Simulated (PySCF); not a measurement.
Gas-phase reaction: HBO₂ + 2 BF(OH)₂ = BF₂OH + 2 H₂O₂ + B₂O

Method: PySCF energies (xtb for GFN2) plus ideal-gas RRHO corrections (1 bar). † marks an energy on the PBE0/def2-TZVP geometry and frequencies; other levels use their own. MP2 freezes the core. All species are closed-shell singlets. BF(OH)₂, BF₂OH: computed as isolated molecules; such fragments, hydroxides, amides, oligomers or adducts are transient or little studied in the gas. MP2 isn't extrapolated to the basis-set limit. Strong static correlation: B₂O. Warning, point group unlike the PBE0 one: H₂O₂ (GFN2-xTB).

| level | ΔH°(298 K), kJ |
|---|---|
| GFN2-xTB | ? |
| MP2/def2-SVP† | 1577 |
| MP2/def2-TZVPP† | ? |
| LDA/def2-TZVP† | 1541 |
| ωB97X-V/def2-TZVP† | 1450 |

Problem. Complete the blanks.

Solution. 
- GFN2-xTB, ΔH°(298 K), kJ: 1397
- MP2/def2-TZVPP†, ΔH°(298 K), kJ: 1532
